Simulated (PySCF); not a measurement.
Gas-phase reaction: 2 ZrCl4 + H2 + 2 O ⇌ 2 ZrCl3OH + 2 Cl

Energies from PySCF (xtb for GFN2), thermal terms from the rigid-rotor harmonic-oscillator model, ideal gas at 1 bar. † marks an energy on the PBE0/def2-TZVP geometry and frequencies; other levels use their own. CCSD(T) freezes the core. Open shells (unrestricted): O (multiplicity 3, electronic degeneracy 9), Cl (multiplicity 2, electronic degeneracy 6); the rest are closed-shell singlets. GFN2 has no spin-polarisation term. Spin-orbit splitting is ignored; it lowers the true energy and changes the entropy of O, Cl. Zr: scalar-relativistic def2 core potential, no spin-orbit coupling. ZrCl3OH: computed as isolated molecules; such fragments, hydroxides, amides, oligomers or adducts are transient or little studied in the gas. CCSD(T) isn't extrapolated to the basis-set limit; its ΔH°(298 K) is -489.6 kJ in def2-SVP and -504.1 kJ in def2-TZVPP. The harmonic model lacks anharmonicity and excited electronic states, which grow with temperature; levels with a mode under 35 cm⁻¹ are left out. Soft modes under 120 cm⁻¹ make the harmonic entropy rough for ZrCl4, ZrCl3OH.

| level | ΔE electronic, kJ | ΔH°(298 K), kJ | ΔS°(298 K), J/K | ΔG°(600 K), kJ |
|---|---|---|---|---|
| BLYP/def2-TZVP† | -567 | -540 | -87 | -487 |
| CCSD(T)/def2-TZVPP† | -531 | -504 | -87 | -451 |
| GFN2-xTB | -1191 | -1165 | -91 | -1111 |
| HF/def2-TZVP† | -270 | -244 | -87 | -191 |
| M06-2X/def2-TZVP† | -541 | -515 | -87 | -462 |
| PBE0/def2-SVP† | -545 | -518 | -87 | -466 |
| r2SCAN/def2-TZVP† | -529 | -503 | -87 | -450 |
| LDA/def2-TZVP† | -700 | -674 | -87 | -621 |
| ωB97M-V/def2-TZVP† | -544 | -518 | -87 | -465 |
ΔH° is lowest at GFN2-xTB and highest at HF/def2-TZVP†. No reference value is set beside these.
